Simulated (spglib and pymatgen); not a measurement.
**VCrO₄ in Cmcm**

```cif
data_Cr4O16V4
_chemical_formula_sum 'V4 Cr4 O16'
_space_group_name_H-M_alt 'Cmcm'
_space_group_IT_number 63
_space_group_name_Hall '-C 2c 2'
_cell_length_a 5.56254
_cell_length_b 8.24149
_cell_length_c 6.03281
_cell_angle_alpha 90.000
_cell_angle_beta 90.000
_cell_angle_gamma 90.000
loop_
_atom_site_label
_atom_site_type_symbol
_atom_site_symmetry_multiplicity
_atom_site_Wyckoff_symbol
_atom_site_fract_x
_atom_site_fract_y
_atom_site_fract_z
_atom_site_occupancy
V1 V 4 c 0.00000 0.64331 0.25000 1
Cr1 Cr 4 a 0.00000 0.00000 0.00000 1
O1 O 8 g 0.23336 0.02048 0.25000 1
O2 O 8 f 0.00000 0.23539 0.52898 1
```

Decompose the zone-centre vibrations into irreducible representations and say which are IR or Raman active.

Point group mmm, 12 atoms in the primitive cell, 36 modes. Γ = 5Ag + 4B1g + 2B2g + 4B3g + 3Au + 6B1u + 7B2u + 5B3u. Acoustic: B1u + B2u + B3u. IR active: 5B1u + 6B2u + 4B3u. Raman active: 5Ag + 4B1g + 2B2g + 4B3g. Silent: 3Au. (Labels as in phonopy's character tables, standard setting.)

Structure: Materials Project mp-19418, relaxed with DFT. Worked out with spglib and pymatgen to 0.01 Å.
